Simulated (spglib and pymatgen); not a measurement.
The cell below is in an arbitrary setting: basis, origin, orientation and order of atoms are not standard.

```yaml
crystal:
  lattice:
    - [0.00000, 0.00000, 15.13490]
    - [3.75080, 1.90572, 7.56745]
    - [0.00000, 3.81144, 0.00000]
  atoms:
    - { symbol: Ge, position: [0.51096, 0.84915, 0.66895] }
    - { symbol: Ge, position: [0.75907, 0.34915, 0.41895] }
    - { symbol: Ge, position: [0.25907, 0.34915, 0.91895] }
    - { symbol: Ge, position: [0.31465, 0.84915, 0.16895] }
    - { symbol: Ge, position: [0.01096, 0.84915, 0.16895] }
    - { symbol: Ge, position: [0.81465, 0.84915, 0.66895] }
    - { symbol: Ge, position: [0.45121, 0.34915, 0.41895] }
    - { symbol: Ge, position: [0.95121, 0.34915, 0.91895] }
    - { symbol: Hf, position: [0.65322, 0.84915, 0.16895] }
    - { symbol: Hf, position: [0.15322, 0.84915, 0.66895] }
    - { symbol: Sc, position: [0.61435, 0.34915, 0.91895] }
    - { symbol: Sc, position: [0.11435, 0.34915, 0.41895] }
```

Q: Find the space group, the conventional cell and the occupied Wyckoff positions.

A: Orthorhombic, point group mm2, Pearson symbol oS12; the primitive cell holds 6 atoms. Sites, in one of the equivalent choices of origin:

Space group Amm2 (No. 38); a = 3.751 Å, b = 3.811 Å, c = 15.135 Å, α = β = γ = 90.00°

| atom | site | symmetry | x | y | z |
|---|---|---|---|---|---|
| Hf | 2a | mm2 | 0.0000 | 0.0000 | 0.8943 |
| Sc | 2b | mm2 | 0.5000 | 0.5000 | 0.6054 |
| Ge | 2a | mm2 | 0.0000 | 0.0000 | 0.5557 |
| Ge | 2b | mm2 | 0.5000 | 0.5000 | 0.9423 |
| Ge | 2a | mm2 | 0.0000 | 0.0000 | 0.2520 |
| Ge | 2b | mm2 | 0.5000 | 0.5000 | 0.2502 |

Coordinates from mp-1224337 of the Materials Project (computed, not measured). Analysis: spglib and pymatgen, 0.01 Å.
